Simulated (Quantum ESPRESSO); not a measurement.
# Quantum ESPRESSO run on SrCa3Si4 (P1, 8 atoms in the cell): self-consistent single point

Level of theory: LDA (PZ), GBRV 1.5 ultrasoft (LDA) pseudopotentials (plane waves; Quantum ESPRESSO 7.5).

This input was run:

```fortran
&CONTROL
   calculation = 'scf'
   prefix = 'scf'
   outdir = './out'
   pseudo_dir = './'
   tprnfor = .true.
   tstress = .true.
/
&SYSTEM
   ibrav = 0
   nat = 8
   ntyp = 3
   ecutwfc = 40
   ecutrho = 200
   occupations = 'smearing'
   smearing = 'marzari-vanderbilt'
   degauss = 0.0147
/
&ELECTRONS
   conv_thr = 1.0d-8
   mixing_beta = 0.3
/
ATOMIC_SPECIES
Sr    87.6200  sr_lda_v1.uspp.F.UPF
Ca    40.0780  ca_lda_v1.uspp.F.UPF
Si    28.0850  si_lda_v1.uspp.F.UPF
CELL_PARAMETERS {angstrom}
   3.94184000     0.00000000     0.00000000
   0.00000000     4.61569000     0.00000000
   0.00000000     0.00000000    10.90440000
ATOMIC_POSITIONS {crystal}
Sr   -0.02085800    0.49576500    0.14384000
Ca    0.00063500   -0.00192100    0.63723200
Ca    0.50674000   -0.01129700    0.36661400
Ca    0.50922600    0.51946000    0.86236400
Si    0.00352300    0.49784700    0.43662600
Si   -0.00929200   -0.00004500    0.92702200
Si    0.49553200    0.00373700    0.05996000
Si    0.51449400    0.49645300    0.56635300
K_POINTS {automatic}
6 5 2  1 1 1
```

Log, with long lists cut:

```
     G-vector sticks info
     --------------------
     sticks:   dense  smooth     PW     G-vecs:    dense   smooth      PW
     Sum        1027     823    243                64011    45697    7263

     bravais-lattice index     =            0
     lattice parameter (alat)  =       7.4490  a.u.
     unit-cell volume          =    1338.8564 (a.u.)^3
     number of atoms/cell      =            8
     number of atomic types    =            3
     number of electrons       =        56.00
     number of Kohn-Sham states=           34
     kinetic-energy cutoff     =      40.0000  Ry
     charge density cutoff     =     200.0000  Ry
     scf convergence threshold =      1.0E-08
     mixing beta               =       0.3000
     number of iterations used =            8  plain     mixing
     Exchange-correlation= SLA  PZ   NOGX NOGC
                           (   1   1   0   0   0   0   0)

     crystal axes: (cart. coord. in units of alat)
               a(1) = (   1.000000   0.000000   0.000000 )
               a(2) = (   0.000000   1.170948   0.000000 )
               a(3) = (   0.000000   0.000000   2.766322 )

     reciprocal axes: (cart. coord. in units 2 pi/alat)
               b(1) = (  1.000000  0.000000  0.000000 )
               b(2) = (  0.000000  0.854009  0.000000 )
               b(3) = (  0.000000  0.000000  0.361491 )

     ./sr_lda_v1.uspp.F.UPF
     Pseudo is Ultrasoft + core correction, Zval = 10.0
     Using radial grid of  883 points,  6 beta functions with:
     Q(r) pseudized with  6 coefficients,  rinner =    1.400   1.400   1.400
                                                       1.400   1.400

     ./ca_lda_v1.uspp.F.UPF
     Pseudo is Ultrasoft + core correction, Zval = 10.0
     Using radial grid of  845 points,  6 beta functions with:
     Q(r) pseudized with  8 coefficients,  rinner =    1.500   1.500   1.500
                                                       1.500   1.500

     ./si_lda_v1.uspp.F.UPF
     Pseudo is Ultrasoft + core correction, Zval =  4.0
     Using radial grid of  899 points,  6 beta functions with:
     Q(r) pseudized with  8 coefficients,  rinner =    0.900   0.900   0.900
                                                       0.900   0.900

     atomic species   valence    mass     pseudopotential
     Sr               10.00    87.62000     Sr( 1.00)
     Ca               10.00    40.07800     Ca( 1.00)
     Si                4.00    28.08500     Si( 1.00)

     No symmetry found

   Cartesian axes

     site n.     atom                  positions (alat units)
         1        Sr     tau(   1) = (  -0.0208580   0.5805151   0.3979078  )
         2        Ca     tau(   2) = (   0.0006350  -0.0022494   1.7627891  )
         3        Ca     tau(   3) = (   0.5067400  -0.0132282   1.0141725  )
         4        Ca     tau(   4) = (   0.5092260   0.6082607   2.3855768  )
         5        Si     tau(   5) = (   0.0035230   0.5829530   1.2078483  )
         6        Si     tau(   6) = (  -0.0092920  -0.0000527   2.5644417  )
         7        Si     tau(   7) = (   0.4955320   0.0043758   0.1658687  )
         8        Si     tau(   8) = (   0.5144940   0.5813207   1.5667149  )

     number of k points=    30  Marzari-Vanderbilt smearing, width (Ry)=  0.0147
                       cart. coord. in units 2pi/alat
        k(    1) = (   0.0833333   0.0854009   0.0903727), wk =   0.0666667
        k(    2) = (   0.0833333   0.2562026   0.0903727), wk =   0.0666667
        k(    3) = (   0.0833333  -0.4270044   0.0903727), wk =   0.0666667
   [... 27 lines left out ...]

     Dense  grid:    64011 G-vectors     FFT dimensions: (  36,  40,  96)

     Smooth grid:    45697 G-vectors     FFT dimensions: (  30,  36,  90)

     Initial potential from superposition of free atoms

     starting charge      55.9564, renormalised to      56.0000

     negative rho (up, down):  6.277E-02 0.000E+00

     Self-consistent Calculation

     iteration #  1     ecut=    40.00 Ry     beta= 0.30
     Davidson diagonalization with overlap
     ethr =  1.00E-02,  avg # of iterations =  2.3

     Threshold (ethr) on eigenvalues was too large:
     Diagonalizing with lowered threshold

     Davidson diagonalization with overlap
     ethr =  5.11E-04,  avg # of iterations =  2.4

     negative rho (up, down):  6.308E-02 0.000E+00

     total energy              =    -333.76225187 Ry
     estimated scf accuracy    <       0.29780925 Ry

     iteration #  2     ecut=    40.00 Ry     beta= 0.30
     Davidson diagonalization with overlap
     ethr =  5.32E-04,  avg # of iterations =  2.0

     negative rho (up, down):  6.356E-02 0.000E+00

     total energy              =    -333.78038454 Ry
     estimated scf accuracy    <       0.05809922 Ry

     iteration #  3     ecut=    40.00 Ry     beta= 0.30
     Davidson diagonalization with overlap
     ethr =  1.04E-04,  avg # of iterations =  7.3

     negative rho (up, down):  6.378E-02 0.000E+00

     total energy              =    -333.78129209 Ry
     estimated scf accuracy    <       0.12341753 Ry

   [... 8 blocks of this kind left out ...]

     iteration # 12     ecut=    40.00 Ry     beta= 0.30
     Davidson diagonalization with overlap
     ethr =  8.21E-11,  avg # of iterations =  4.0

     negative rho (up, down):  6.473E-02 0.000E+00

     total energy              =    -333.79058413 Ry
     estimated scf accuracy    <       0.00000001 Ry

     iteration # 13     ecut=    40.00 Ry     beta= 0.30
     Davidson diagonalization with overlap
     ethr =  2.47E-11,  avg # of iterations =  3.5

     negative rho (up, down):  6.473E-02 0.000E+00

     End of self-consistent calculation

          k = 0.0833 0.0854 0.0904 (  5734 PWs)   bands (ev):

   -33.3555 -33.2964 -33.2233 -27.6917 -14.7185 -14.6510 -14.5988 -14.5880
   -14.5610 -14.5231 -14.5135 -14.5051 -14.4449  -9.8691  -9.8427  -9.6894
    -2.5560  -2.3219   1.7281   2.2007   4.6277   4.8604   5.0119   5.0684
     5.6685   6.3482   7.3426   7.4431   8.0419   8.2210   8.4175   8.6900
     9.3389   9.6148

          k = 0.0833 0.2562 0.0904 (  5732 PWs)   bands (ev):

   -33.3551 -33.2958 -33.2231 -27.6904 -14.7169 -14.6657 -14.6134 -14.5895
   -14.5633 -14.5217 -14.5164 -14.5031 -14.4457  -9.9038  -9.8561  -9.6848
    -2.3589  -2.1370   2.1027   2.4291   3.7257   4.0481   4.8888   5.0550
     5.8541   6.1427   6.6034   7.0530   8.3441   8.5126   8.6830   8.9991
     9.1854   9.4622

   [... 28 blocks of this kind left out ...]

     the Fermi energy is     7.4482 ev

!    total energy              =    -333.79058413 Ry
     estimated scf accuracy    <          7.1E-09 Ry
     smearing contrib. (-TS)   =      -0.00084434 Ry
     internal energy E=F+TS    =    -333.78973979 Ry

     The total energy is F=E-TS. E is the sum of the following terms:
     one-electron contribution =    -105.66075274 Ry
     hartree contribution      =      67.93533539 Ry
     xc contribution           =     -70.67116543 Ry
     ewald contribution        =    -225.39315701 Ry

     convergence has been achieved in  13 iterations

     negative rho (up, down):  6.473E-02 0.000E+00

     Forces acting on atoms (cartesian axes, Ry/au):

     atom    1 type  1   force =     0.01103044    0.00324980   -0.00384574
     atom    2 type  2   force =     0.00412216    0.00175378    0.00194019
     atom    3 type  2   force =    -0.00329217    0.00559817    0.00237051
     atom    4 type  2   force =    -0.00795271   -0.01323488   -0.00641601
     atom    5 type  3   force =     0.01090810   -0.00210052   -0.01099783
     atom    6 type  3   force =     0.00902088    0.00589577   -0.00549939
     atom    7 type  3   force =    -0.00902727   -0.00017145    0.00398317
     atom    8 type  3   force =    -0.01480942   -0.00099067    0.01846510

     Total force =     0.039340     Total SCF correction =     0.000247

     negative rho (up, down):  6.473E-02 0.000E+00
          total   stress  (Ry/bohr**3)                   (kbar)     P=      -32.15
  -0.00024981   0.00000561  -0.00000743          -36.75        0.83       -1.09
   0.00000561  -0.00024140   0.00000895            0.83      -35.51        1.32
  -0.00000743   0.00000895  -0.00016439           -1.09        1.32      -24.18

   JOB DONE.
```

The run converged in 13 iterations.

The starting cell comes from a database of computed structures (which also holds hypothetical and non-ambient phases and stackings), without a prior relaxation at this level. Its atoms were displaced at random from the sites of space group no. 25. With a pressure of about -3 GPa the cell is away from its equilibrium volume at this level.

Cost on one core of a shared machine: roughly 2 min.
